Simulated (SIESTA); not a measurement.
# Relaxation of the atoms of Cd3Pt (P1, 8 atoms in the cell) at several settings

```
CELL_PARAMETERS angstrom
      5.99632     0.00000     0.00000
     -2.99816     5.19297     0.00000
      0.00000     0.00000     4.80710
ATOMIC_POSITIONS crystal
  Cd 0.34748 0.16608 0.74738
  Cd 0.65758 0.83738 0.25243
  Cd 0.15961 0.33513 0.24945
  Cd 0.83545 0.66346 0.75101
  Cd 0.83490 0.16860 0.76485
  Cd 0.17565 0.83016 0.25362
  Pt 0.66292 0.33784 0.24353
  Pt 0.32639 0.66135 0.73772
```

Base: LDA PW92, numerical atomic orbitals DZP, PseudoDojo LDA standard norm-conserving potentials (rewritten from UPF to PSML) run with SIESTA 5.4.2. Its settings: XC.functional = LDA; XC.authors = PW92; potentials = PseudoDojo LDA standard; PAO.BasisSize = DZP; PAO.EnergyShift = 0.01 Ry; MeshCutoff = 400 Ry; kgrid.MonkhorstPack = 3 3 3; OccupationFunction = FD; ElectronicTemperature = 1160.45 K; MaxSCFIterations = 150; SCF.Mixer.Method = Pulay; SCF.Mixer.Weight = 0.25; SCF.Mixer.History = 8; SCF.DM.Tolerance = 1.0E-05. Starting volume 18.71 Å³ per atom.

Each line gives the change from the base single point and the result:

- atoms moved at random; MD.TypeOfRun: default → CG; MD.Steps: default → 40; MD.MaxForceTol: default → 0.03 eV/Ang: pressure -12.75 GPa; largest force (vector length) 0.034 eV/Å; relaxation steps 10; free energy against the base single point -10.0 meV/atom.
- atoms moved at random; MD.TypeOfRun: default → CG; MD.Steps: default → 40; MD.MaxForceTol: default → 0.005 eV/Ang: pressure -12.92 GPa; largest force (vector length) 0.005 eV/Å; relaxation steps 26; free energy against the base single point -10.1 meV/atom.
- MD.TypeOfRun: default → CG; MD.Steps: default → 40; MD.MaxForceTol: default → 0.02 eV/Ang: pressure -12.89 GPa; largest force (vector length) 0.012 eV/Å; relaxation steps 10; free energy against the base single point -10.1 meV/atom.

The starting cell comes from a database of computed structures (which also holds hypothetical and non-ambient phases and stackings), without a prior relaxation at this level. Its atoms were displaced at random from the sites of space group no. 194. Spin polarisation is off. Values carry the incompleteness of an atom-centred basis. Without a gap this mesh is coarse (it stands for a supercell whose shortest vector is 14 Å).
